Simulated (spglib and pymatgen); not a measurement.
**KSr2Cl5 in P2₁/c**

```cif
data_Cl20K4Sr8
_chemical_formula_sum 'K4 Sr8 Cl20'
_space_group_name_H-M_alt 'P21/c'
_space_group_IT_number 14
_space_group_name_Hall '-P 2ybc'
_cell_length_a 8.86078
_cell_length_b 7.88626
_cell_length_c 12.72532
_cell_angle_alpha 90.000
_cell_angle_beta 90.087
_cell_angle_gamma 90.000
loop_
_atom_site_label
_atom_site_type_symbol
_atom_site_symmetry_multiplicity
_atom_site_Wyckoff_symbol
_atom_site_fract_x
_atom_site_fract_y
_atom_site_fract_z
_atom_site_occupancy
K1 K 4 e 0.49270 0.46370 0.17070 1
Sr1 Sr 4 e 0.00080 0.97910 0.32260 1
Sr2 Sr 4 e 0.25110 0.93200 0.00580 1
Cl1 Cl 4 e 0.46400 0.33380 0.40710 1
Cl2 Cl 4 e 0.21760 0.17090 0.18310 1
Cl3 Cl 4 e 0.76980 0.19550 0.21600 1
Cl4 Cl 4 e 0.21970 0.54690 0.00230 1
Cl5 Cl 4 e 0.03810 0.34010 0.39900 1
```

Q: How many optical modes are there at Γ, of which symmetry, and which show in IR and Raman spectra?

A: Point group 2/m, 32 atoms in the primitive cell, 96 modes. Γ = 24Ag + 24Bg + 24Au + 24Bu. Acoustic: Au + 2Bu. IR active: 23Au + 22Bu. Raman active: 24Ag + 24Bg. Silent: none. (Labels as in phonopy's character tables, standard setting.)

Structure: Materials Project mp-1211382, relaxed with DFT. (spglib and pymatgen; tolerance 0.01 Å.)
